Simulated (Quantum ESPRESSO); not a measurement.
# Quadrupole interaction in AlP (changed cell)

```yaml
crystal:
  lattice:
    - [3.82485, 0.00000, 0.00000]
    - [-1.91242, 3.31241, 0.00000]
    - [0.00000, 0.00000, 6.46827]
  atoms:
    - { symbol: Al, position: [0.33333, 0.66667, 0.00230] }
    - { symbol: Al, position: [0.66667, 0.33333, 0.50230] }
    - { symbol: P, position: [0.33333, 0.66667, 0.37270] }
    - { symbol: P, position: [0.66667, 0.33333, 0.87270] }
```
The cell was made here from a computed Materials Project entry: strained by +2 % along the unique axis and by -1 % across it, atoms relaxed (PBE without dispersion, pw.x of a modified build of Quantum ESPRESSO, symmetry kept). The parent is AlP in P6₃mc; whether this form has been observed was not checked. Stability against distortions was not tested.

Convention: |Vzz| is the largest principal value, η_Q = (Vxx − Vyy)/Vzz, |C_Q| = |eQVzz/h|. Cores are frozen. Against all-electron runs on small test molecules, this scheme's |Vzz| missed by −7 % on Al. P had no test against all-electron runs.

Quadrupole moments taken as inputs (sizes, barn, from the tables of PySCF and pymatgen): ²⁷Al 0.1466.

**Question.** What do the calculations give at each independent site (field gradients by the PAW reconstruction of the field gradient on a scalar-relativistic PBE ground state (Quantum ESPRESSO, JTH datasets), 20 Ha, k-mesh 7×7×4 through Γ)?

**Answer.** 
```
site             site symmetry  Vzz (10²¹ V/m²)   η_Q  ∣C_Q∣ (MHz)
---------------  -------------  ---------------  ----  -----------
Al (atoms 1, 2)             3m             0.29  0.00  1.04 (²⁷Al)
P (atoms 3, 4)              3m             1.15  0.00            –
```
